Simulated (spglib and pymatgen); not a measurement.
```cif
data_Dy2Pt4Si4
_chemical_formula_sum 'Dy2 Si4 Pt4'
_space_group_name_H-M_alt 'I4/mmm'
_space_group_IT_number 139
_space_group_name_Hall '-I 4 2'
_cell_length_a 4.19419
_cell_length_b 4.19419
_cell_length_c 9.87045
_cell_angle_alpha 90.000
_cell_angle_beta 90.000
_cell_angle_gamma 90.000
loop_
_atom_site_label
_atom_site_type_symbol
_atom_site_symmetry_multiplicity
_atom_site_Wyckoff_symbol
_atom_site_fract_x
_atom_site_fract_y
_atom_site_fract_z
_atom_site_occupancy
Dy1 Dy 2 a 0.00000 0.00000 0.00000 1
Si1 Si 4 e 0.00000 0.00000 0.38234 1
Pt1 Pt 4 d 0.00000 0.50000 0.25000 1
```

Problem. Describe the stacking of atomic layers parallel to (001) and the surface mesh of an ideal cut.

Solution. Surface mesh 4.194 Å × 4.194 Å, angle 90.0°, area 17.59 Å². The stacking repeats (up to a lateral shift) every 4.935 Å. Layers (atoms within 0.1 Å grouped), per mesh:

```tsv
layer	height (Å)	atoms	gap to next (Å)
1	0.00	Pt2	1.31
2	1.31	Si	1.16
3	2.47	Dy	1.16
4	3.63	Si	1.31
```

The structure is the DFT-relaxed one (GGA, GGA+U or r2SCAN) of Materials Project entry mp-3148. (spglib and pymatgen; tolerance 0.01 Å.)
